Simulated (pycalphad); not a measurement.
Source of the numbers: pycalphad with the COST 507 light-alloy database (1999); pressure 1 atm. The database dates from 1999; later assessments differ in places, in temperatures and in the compounds included. Kinetics are ignored, which matters at the lower temperatures.

Q: How does the equilibrium phase assembly of Al-14.9Cu (at.%) change on cooling from 1100 K to 400 K?

A: 
```tsv
T (K)	phases above	phases below
840.2	LIQUID	FCC_A1 + LIQUID
820.7	FCC_A1 + LIQUID	ALCU_THETA + FCC_A1
```
Changes were sought between steps of 20 K, so a narrower field can be missed.

Database names, with the compositions (at.%) that they take in these runs: ALCU_THETA: Al 67 Cu 32. FCC_A1 is fcc.
